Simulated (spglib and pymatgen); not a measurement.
Space group Im-3m (No. 229); a = b = c = 8.2764 Å, α = β = γ = 90.00°

```tsv
atom	site	symmetry	x	y	z
Tm	8c	.-3m	0.2500	0.2500	0.2500
Ge	12e	4m.m	0.0000	0.0000	0.3108
Os	12d	-4m.2	0.0000	0.2500	0.5000
Os	2a	m-3m	0.0000	0.0000	0.0000
```

Task: Expand the sites to the full conventional cell.

Result: 34 atoms, in fractional coordinates:

```
atom       x       y       z
----  ------  ------  ------
Tm    0.2500  0.2500  0.2500
Tm    0.2500  0.2500  0.7500
Tm    0.2500  0.7500  0.2500
Tm    0.2500  0.7500  0.7500
Tm    0.7500  0.2500  0.2500
Tm    0.7500  0.2500  0.7500
Tm    0.7500  0.7500  0.2500
Tm    0.7500  0.7500  0.7500
Ge    0.0000  0.0000  0.3108
Ge    0.0000  0.0000  0.6892
Ge    0.0000  0.3108  0.0000
Ge    0.0000  0.6892  0.0000
Ge    0.1892  0.5000  0.5000
Ge    0.3108  0.0000  0.0000
Ge    0.5000  0.1892  0.5000
Ge    0.5000  0.5000  0.1892
Ge    0.5000  0.5000  0.8108
Ge    0.5000  0.8108  0.5000
Ge    0.6892  0.0000  0.0000
Ge    0.8108  0.5000  0.5000
Os    0.0000  0.2500  0.5000
Os    0.0000  0.5000  0.2500
Os    0.0000  0.5000  0.7500
Os    0.0000  0.7500  0.5000
Os    0.2500  0.0000  0.5000
Os    0.2500  0.5000  0.0000
Os    0.5000  0.0000  0.2500
Os    0.5000  0.0000  0.7500
Os    0.5000  0.2500  0.0000
Os    0.5000  0.7500  0.0000
Os    0.7500  0.0000  0.5000
Os    0.7500  0.5000  0.0000
Os    0.0000  0.0000  0.0000
Os    0.5000  0.5000  0.5000
```

Coordinates from mp-1190044 of the Materials Project (computed, not measured). By spglib and pymatgen, symprec 0.01 Å.
